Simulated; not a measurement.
Process, species as SMILES: [CH3][Ge]([CH3])([CH3])[I] -> [CH2][Ge]([CH3])([CH3])[I] + H atom (the C-H bond at the site shown breaks; other sites are not compared here)
Each molecule is optimised on its own at B3LYP-D3(BJ)/def2-TZVP, one conformer each, not searched for the lowest.

Wanted: bond dissociation energy (electronic energy difference), in kcal/mol. Correlated levels leave the core frozen unless marked. UHF or UKS for open shells. No spin-orbit coupling. The frozen core is the preceding noble-gas configuration, with the filled d and f shells of earlier blocks. In def2 rows, elements after Kr have scalar-relativistic effective core potentials. STO-3G rows are all-electron and non-relativistic. Basis-set limits of correlation are two-point, X^-3; Hartree-Fock from the larger set.

```
level          program  bond dissociation energy (kcal/mol)
-------------  -------  -----------------------------------
HF/def2-TZVPP  unnamed                                 82.2
```

**Question.** Predict the CCSD(T)/CBS(def2-TZVPP,def2-QZVPP) result.

**Answer.** 109.4 kcal/mol
